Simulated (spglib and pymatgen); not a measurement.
## Ho(GePd)$_{2}$ in I4/mmm

Space group I4/mmm (No. 139); a = b = 4.2389 Å, c = 10.0542 Å, α = β = γ = 90.00°

```csv
atom,site,symmetry,x,y,z
Ho,2a,4/mmm,0.0000,0.0000,0.0000
Ge,4e,4mm,0.0000,0.0000,0.3805
Pd,4d,-4m2,0.0000,0.5000,0.2500
```

Problem. How many optical modes are there at Γ, of which symmetry, and which show in IR and Raman spectra?

Solution. Point group 4/mmm, 5 atoms in the primitive cell, 15 modes. Γ = A1g + B1g + 2Eg + 3A2u + 3Eu. Acoustic: A2u + Eu. IR active: 2A2u + 2Eu. Raman active: A1g + B1g + 2Eg. Silent: none. (Labels as in phonopy's character tables, standard setting.)

The structure is the DFT-relaxed one (GGA, GGA+U or r2SCAN) of Materials Project entry mp-4742. Worked out with spglib and pymatgen to 0.01 Å.
